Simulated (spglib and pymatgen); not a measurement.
## Nb$_{4}$FeS$_{8}$ in P6₃/mmc

Space group P6₃/mmc (No. 194); a = b = 6.730 Å, c = 12.115 Å, α = β = 90.00°, γ = 120.00°

```
atom  site  symmetry       x       y       z
----  ----  --------  ------  ------  ------
Nb      2b      -6m2  0.0000  0.0000  0.2500
Nb      6h       mm2  0.5070  0.0140  0.2500
Fe      2a      -3m.  0.0000  0.0000  0.0000
S       4f       3m.  0.6667  0.3333  0.1177
S      12k       .m.  0.1679  0.3358  0.1215
```

Problem. Generate every atomic position in the conventional cell.

Solution. 26 atoms, in fractional coordinates:

| atom | x | y | z |
|---|---|---|---|
| Nb | 0.0000 | 0.0000 | 0.2500 |
| Nb | 0.0000 | 0.0000 | 0.7500 |
| Nb | 0.0140 | 0.5070 | 0.7500 |
| Nb | 0.4930 | 0.5070 | 0.7500 |
| Nb | 0.4930 | 0.9860 | 0.7500 |
| Nb | 0.5070 | 0.0140 | 0.2500 |
| Nb | 0.5070 | 0.4930 | 0.2500 |
| Nb | 0.9860 | 0.4930 | 0.2500 |
| Fe | 0.0000 | 0.0000 | 0.0000 |
| Fe | 0.0000 | 0.0000 | 0.5000 |
| S | 0.3333 | 0.6667 | 0.6177 |
| S | 0.3333 | 0.6667 | 0.8823 |
| S | 0.6667 | 0.3333 | 0.1177 |
| S | 0.6667 | 0.3333 | 0.3823 |
| S | 0.1679 | 0.3358 | 0.1215 |
| S | 0.1679 | 0.3358 | 0.3785 |
| S | 0.1679 | 0.8321 | 0.1215 |
| S | 0.1679 | 0.8321 | 0.3785 |
| S | 0.3358 | 0.1679 | 0.6215 |
| S | 0.3358 | 0.1679 | 0.8785 |
| S | 0.6642 | 0.8321 | 0.1215 |
| S | 0.6642 | 0.8321 | 0.3785 |
| S | 0.8321 | 0.1679 | 0.6215 |
| S | 0.8321 | 0.1679 | 0.8785 |
| S | 0.8321 | 0.6642 | 0.6215 |
| S | 0.8321 | 0.6642 | 0.8785 |

The structure is the DFT-relaxed one (GGA, GGA+U or r2SCAN) of Materials Project entry mp-1193686. (spglib and pymatgen; tolerance 0.01 Å.)
